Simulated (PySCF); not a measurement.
Gas-phase reaction: 5 GeHCl + GeHCl₃ → 4 GeCl₂ + 2 GeH₃

Energies from PySCF, thermal terms from the rigid-rotor harmonic-oscillator model, ideal gas at 1 bar. † marks an energy on the PBE0/def2-TZVP geometry and frequencies; other levels use their own. MP2 freezes the core. 6-31G* has spherical d functions here. Open shells (unrestricted): GeH₃ (multiplicity 2); the rest are closed-shell singlets. Ge: all electrons, no relativistic terms. GeHCl, GeH₃: computed as isolated molecules; such fragments, hydroxides, amides, oligomers or adducts are transient or little studied in the gas. MP2 isn't extrapolated to the basis-set limit; its ΔH°(298 K) is -126.7 kJ in def2-SVP and -125.8 kJ in def2-TZVPP. The harmonic model lacks anharmonicity and excited electronic states, which grow with temperature; levels with a mode under 35 cm⁻¹ are left out.

ΔH° and ΔS° at 298 K: HF/6-31G* -125 kJ, -11 J/K; MP2/def2-TZVPP† -126 kJ, -10 J/K; PBE0/def2-SVP† -139 kJ, -10 J/K.

### Question
With the heat capacities included, give log10 K (1 bar) at 600, 1000, 1400, 2000, 2500 K from HF/6-31G*, MP2/def2-TZVPP†, PBE0/def2-SVP†.

### Answer
```json
[
 {"T (K)": "600", "HF/6-31G*": "10.3", "MP2/def2-TZVPP†": "10.4", "PBE0/def2-SVP†": "11.5"},
 {"T (K)": "1000", "HF/6-31G*": "5.9", "MP2/def2-TZVPP†": "6.0", "PBE0/def2-SVP†": "6.7"},
 {"T (K)": "1400", "HF/6-31G*": "4.1", "MP2/def2-TZVPP†": "4.1", "PBE0/def2-SVP†": "4.6"},
 {"T (K)": "2000", "HF/6-31G*": "2.6", "MP2/def2-TZVPP†": "2.7", "PBE0/def2-SVP†": "3.0"},
 {"T (K)": "2500", "HF/6-31G*": "2.0", "MP2/def2-TZVPP†": "2.0", "PBE0/def2-SVP†": "2.3"}
]
```
